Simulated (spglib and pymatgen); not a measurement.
```cif
data_As2Tl6
_chemical_formula_sum 'Tl6 As2'
_space_group_name_H-M_alt 'P63/mmc'
_space_group_IT_number 194
_space_group_name_Hall '-P 6c 2c'
_cell_length_a 7.60733
_cell_length_b 7.60733
_cell_length_c 4.72413
_cell_angle_alpha 90.000
_cell_angle_beta 90.000
_cell_angle_gamma 120.000
loop_
_atom_site_label
_atom_site_type_symbol
_atom_site_symmetry_multiplicity
_atom_site_Wyckoff_symbol
_atom_site_fract_x
_atom_site_fract_y
_atom_site_fract_z
_atom_site_occupancy
Tl1 Tl 6 h 0.17874 0.35748 0.25000 1
As1 As 2 d 0.66667 0.33333 0.25000 1
```

Q: How many optical modes are there at Γ, of which symmetry, and which show in IR and Raman spectra?

A: Point group 6/mmm, 8 atoms in the primitive cell, 24 modes. Γ = A1g + A2g + 2B1g + E1g + 3E2g + 2A2u + B1u + B2u + 3E1u + E2u. Acoustic: A2u + E1u. IR active: A2u + 2E1u. Raman active: A1g + E1g + 3E2g. Silent: A2g + 2B1g + B1u + B2u + E2u. (Labels as in phonopy's character tables, standard setting.)

Q: State what symmetry allows for the dielectric, piezoelectric and elastic tensors.

A: 
```
Quantity                                                                                Value
------------------------  -------------------------------------------------------------------
Point group                                                                             6/mmm
Centre of inversion                                                                       yes
Chiral (Sohncke) group                                                                     no
Spontaneous polarisation                                                            forbidden
Dielectric tensor                                       2 independent; non-zero ε11, ε22, ε33
Piezoelectric tensor                                                                 all zero
Elastic tensor            5 independent; non-zero C11, C12, C13, C22, C23, C33, C44, C55, C66
```

(Cartesian frame: a along x, b in the xy plane; Voigt indices.)

Coordinates from mp-1187593 of the Materials Project (computed, not measured). By spglib and pymatgen, symprec 0.01 Å.
